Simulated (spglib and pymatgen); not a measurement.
Space group Amm2 (No. 38); a = 3.4535 Å, b = 4.4975 Å, c = 5.9128 Å, α = 90.00°, β = 90.00°, γ = 90.00°

```csv
atom,site,symmetry,x,y,z
Lu,2a,mm2,0.0000,0.0000,0.9922
Fe,2b,mm2,0.5000,0.5000,0.8913
C,4e,m..,0.5000,0.3435,0.2007
```

### Question
Do the factor-group analysis of the Γ-point phonons.

### Answer
Point group mm2, 4 atoms in the primitive cell, 12 modes. Γ = 4A1 + A2 + 3B1 + 4B2. Acoustic: A1 + B1 + B2. IR active: 3A1 + 2B1 + 3B2. Raman active: 3A1 + A2 + 2B1 + 3B2. Silent: none. (Labels as in phonopy's character tables, standard setting.)

The structure is the DFT-relaxed one (GGA, GGA+U or r2SCAN) of Materials Project entry mp-1001606. Worked out with spglib and pymatgen to 0.01 Å.
